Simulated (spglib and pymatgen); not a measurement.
## TmPt$_{2}$ in Fd-3m

Space group Fd-3m, origin choice 1 (No. 227); a = 7.5923 Å, b = 7.5923 Å, c = 7.5923 Å, α = 90.00°, β = 90.00°, γ = 90.00°

```
atom  site  symmetry       x       y       z
----  ----  --------  ------  ------  ------
Tm      8a      -43m  0.0000  0.0000  0.0000
Pt     16d      .-3m  0.6250  0.6250  0.6250
```

What layers does a cut along (110) meet, and what is the surface unit cell?

Surface mesh 5.369 Å × 7.592 Å, angle 90.0°, area 40.76 Å². The stacking repeats (up to a lateral shift) every 2.684 Å. Layers (atoms within 0.1 Å grouped), per mesh:

| layer | height (Å) | atoms | gap to next (Å) |
|---|---|---|---|
| 1 | 0.00 | Pt2 | 1.34 |
| 2 | 1.34 | Tm2 Pt2 | 1.34 |

Coordinates from mp-571271 of the Materials Project (computed, not measured). Analysis: spglib and pymatgen, 0.01 Å.
